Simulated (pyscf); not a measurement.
PySCF, gas phase, ωB97X-D3(BJ)/def2-SVP geometries.

SMILES: [F][Mo]([F])([F])([F])([SH])[O][SiH3]
```xyz
12

F     -1.5657     2.0564    -2.6337
Mo    -0.8102     1.3054    -1.1293
F      0.6182     0.7478    -2.1497
F      0.2220     2.8178    -0.8504
F     -2.0246     2.1615    -0.0486
S     -2.2339    -0.4708    -1.7224
O     -0.3513     0.1601     0.1707
Si    -0.1834    -1.4204     0.8194
H     -2.7673     0.0752    -2.8306
H      0.7979    -1.2914     1.9215
H      0.3075    -2.2827    -0.2808
H     -1.5231    -1.8300     1.3013
```

Task: How much does it cost (ΔH, 298 K, ωB97M-D3(BJ)/def2-TZVP) to split F–Mo(F)(F)(F)(SH)–O–SiH₃ at its Mo–O bond into [F–Mo(F)(F)(F)–SH]• + •O–SiH₃?

Result: Mo–O to [F–Mo(F)(F)(F)–SH]• + •O–SiH₃: 51.1 kcal/mol. The 7 functionals that were run give +49.2 (M06-2X) to +64.4 kcal/mol (PBE). The radicals are drawn with the spin at the cut bond; how far it spreads was not checked. •O–SiH₃ lies 24.9 kcal/mol over its isomer HO–SiH₂•, and others may lie lower still (electronic energy, ωB97M-D3(BJ)). Other isomers of [F–Mo(F)(F)(F)–SH]• were not searched in full and may lie lower. Open-shell species with a d-block atom are single-reference here; other states, and whether the spin sits on metal or ligand, were not checked. Elements past Kr carry the def2 core potentials, without spin-orbit coupling.
